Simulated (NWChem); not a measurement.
```
               SMILES   formula       geometry optimised at
-  ------------------  --------  --------------------------
A  [SiH2]([SiH3])OC#N  CH5NOSi2  B3LYP/6-31G* (spherical d)
B       O=C(O)[SiH2]F  CH3FO2Si               PBE0/def2-SVP
C         F[SiH]1OCO1  CH3FO2Si               PBE0/def2-SVP
D  [SiH3][Si@H]1N=CO1  CH5NOSi2  B3LYP/6-31G* (spherical d)
```

Problem. Rank by dipole moment, lowest first, as NWChem gives it at PBE/def2-TZVP. Flexible species stand in one conformer each, which need not be the lowest.

Solution. B (0.58 D), C (1.11 D), D (1.49 D), A (4.61 D)
